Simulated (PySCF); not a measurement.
Gas-phase reaction: 3 SiHF2 + SiH3F = SiF4 + 3 SiH2F

Method: PySCF energies (xtb for GFN2) plus ideal-gas RRHO corrections (1 bar). † marks an energy on the PBE0/def2-TZVP geometry and frequencies; other levels use their own. MP2 and CCSD(T) freeze the core. Open shells (unrestricted): SiHF2 (multiplicity 2), SiH2F (multiplicity 2); the rest are closed-shell singlets. GFN2 has no spin-polarisation term. SiHF2, SiH2F: computed as isolated molecules; such fragments, hydroxides, amides, oligomers or adducts are transient or little studied in the gas. MP2 isn't extrapolated to the basis-set limit; its ΔH°(298 K) is -37.8 kJ in def2-SVP and -31.8 kJ in def2-TZVPP. CCSD(T) isn't extrapolated to the basis-set limit; its ΔH°(298 K) is -40.9 kJ in def2-SVP and -38.6 kJ in def2-TZVPP. The harmonic model lacks anharmonicity and excited electronic states, which grow with temperature; levels with a mode under 35 cm⁻¹ are left out.

| level | ΔE electronic, kJ | ΔH°(298 K), kJ | ΔS°(298 K), J/K | ΔG°(2500 K), kJ |
|---|---|---|---|---|
| BLYP/def2-TZVP† | -8 | -11 | -21 | 34 |
| CCSD(T)/def2-SVP† | -38 | -41 | -21 | 4 |
| GFN2-xTB | 19 | 18 | -16 | 54 |
| HF/def2-TZVP† | -37 | -40 | -21 | 6 |
| MP2/def2-TZVPP† | -29 | -32 | -21 | 14 |
| PBE/def2-TZVP† | -14 | -17 | -21 | 29 |
| PBE0/def2-SVP† | -27 | -30 | -21 | 16 |
| r2SCAN/def2-TZVP† | -27 | -30 | -21 | 16 |
| LDA/def2-TZVP† | -20 | -23 | -21 | 23 |
| ωB97X-V/def2-TZVP† | -23 | -26 | -21 | 20 |
ΔH° is lowest at CCSD(T)/def2-SVP† and highest at GFN2-xTB. No reference value is set beside these.
